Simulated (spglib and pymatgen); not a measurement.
## K₃CaPCO₇: a form to analyse

Given:

```
K3CaPCO7
1.0
    5.75699     0.00000     0.00000
    0.00000     7.28391     0.00000
   -0.23535     0.00000     9.90692
K Ca P C O
6 2 2 2 14
Direct
  0.23800   0.25000   0.91690
  0.76200   0.75000   0.08310
  0.74380   0.00620   0.73920
  0.25620   0.99380   0.26080
  0.25620   0.50620   0.26080
  0.74380   0.49380   0.73920
  0.22140   0.75000   0.63360
  0.77860   0.25000   0.36640
  0.29380   0.25000   0.58220
  0.70620   0.75000   0.41780
  0.26050   0.75000   0.92570
  0.73950   0.25000   0.07430
  0.72720   0.25000   0.94320
  0.27280   0.75000   0.05680
  0.05860   0.75000   0.86250
  0.94140   0.25000   0.13750
  0.44920   0.75000   0.85480
  0.55080   0.25000   0.14520
  0.23330   0.07530   0.66600
  0.76670   0.92470   0.33400
  0.76670   0.57530   0.33400
  0.23330   0.42470   0.66600
  0.56040   0.25000   0.55550
  0.43960   0.75000   0.44450
  0.84290   0.75000   0.55540
  0.15710   0.25000   0.44460
```

Reduce this cell to its standard setting and name the space group.

Monoclinic, point group 2/m, Pearson symbol mP26; the primitive cell holds 26 atoms. Sites, in one of the equivalent choices of origin:

Space group P2₁/m (No. 11); a = 5.7570 Å, b = 7.2839 Å, c = 9.9097 Å, α = γ = 90.00°, β = 91.36°

```tsv
atom	site	symmetry	x	y	z
K	2e	m	0.2380	0.2500	0.9169
K	4f	1	0.2562	0.5062	0.2608
Ca	2e	m	0.7786	0.2500	0.3664
P	2e	m	0.2938	0.2500	0.5822
C	2e	m	0.7395	0.2500	0.0743
O	2e	m	0.2728	0.7500	0.0568
O	2e	m	0.9414	0.2500	0.1375
O	2e	m	0.5508	0.2500	0.1452
O	4f	1	0.2333	0.0753	0.6660
O	2e	m	0.5604	0.2500	0.5555
O	2e	m	0.1571	0.2500	0.4446
```

Coordinates from mp-756968 of the Materials Project (computed, not measured). By spglib and pymatgen, symprec 0.01 Å.
